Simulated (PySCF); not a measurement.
Gas-phase reaction: GaCl3 + GaF → 2 GaCl + ClF

Energies from PySCF, thermal terms from the rigid-rotor harmonic-oscillator model, ideal gas at 1 bar. † marks an energy on the PBE0/def2-TZVP geometry and frequencies. All species are closed-shell singlets. B3LYP is the form with VWN-RPA correlation. Ga: all electrons, no relativistic terms.

r2SCAN/def2-TZVP† gives ΔH°(298 K) = 498 kJ.

Q: What do ωB97X-V/def2-TZVP†, M06-2X/def2-TZVP†, B3LYP/def2-TZVP† give?

A: ωB97X-V/def2-TZVP†: 495 kJ; M06-2X/def2-TZVP†: 503 kJ; B3LYP/def2-TZVP†: 443 kJ. For scale, ΔH°(298 K) is 498 kJ at this level, 476 kJ at ωB97M-V/def2-TZVP†, and runs from 412 to 558 kJ over the 20 levels computed.
